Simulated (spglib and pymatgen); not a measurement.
An unreduced description of a crystal follows.

```yaml
crystal:
  lattice:
    - [4.30637, 4.59984, 0.23299]
    - [1.89369, 5.98264, -5.42603]
    - [-1.88275, 0.29558, 6.01046]
  atoms:
    - { symbol: Mn, position: [0.00129, 0.16497, 0.49946] }
    - { symbol: Mn, position: [0.63972, 0.66497, 0.63789] }
    - { symbol: Mn, position: [0.63972, 0.80340, 0.13789] }
    - { symbol: Mn, position: [0.63972, 0.16497, 0.63789] }
    - { symbol: Mn, position: [0.63972, 0.52654, 0.13789] }
    - { symbol: Mn, position: [0.91360, 0.66497, 0.41177] }
    - { symbol: Mn, position: [0.13972, 0.43885, 0.63789] }
    - { symbol: Mn, position: [0.13972, 0.16497, 0.13789] }
    - { symbol: Mn, position: [0.13972, 0.66497, 0.13789] }
    - { symbol: Mn, position: [0.13972, 0.89109, 0.63789] }
    - { symbol: Mn, position: [0.36584, 0.66497, 0.86401] }
    - { symbol: Mn, position: [0.27815, 0.16497, 0.77632] }
    - { symbol: Tm, position: [0.63972, 0.16497, 0.13789] }
```

### Question
Find the space group, the conventional cell and the occupied Wyckoff positions.

### Answer
Tetragonal, point group 4/mmm, Pearson symbol tI26; the primitive cell holds 13 atoms. Sites, in one of the equivalent choices of origin:

Space group I4/mmm (No. 139); a = b = 8.2958 Å, c = 4.6251 Å, α = β = γ = 90.00°

```json
[
 {"atom": "Tm", "site": "2a", "symmetry": "4/mmm", "x": "0.0000", "y": "0.0000", "z": "0.0000"},
 {"atom": "Mn", "site": "8f", "symmetry": "..2/m", "x": "0.2500", "y": "0.2500", "z": "0.2500"},
 {"atom": "Mn", "site": "8i", "symmetry": "m2m.", "x": "0.0000", "y": "0.3616", "z": "0.0000"},
 {"atom": "Mn", "site": "8j", "symmetry": "m2m.", "x": "0.0000", "y": "0.2261", "z": "0.5000"}
]
```

The structure is the DFT-relaxed one (GGA, GGA+U or r2SCAN) of Materials Project entry mp-980811. Worked out with spglib and pymatgen to 0.01 Å.
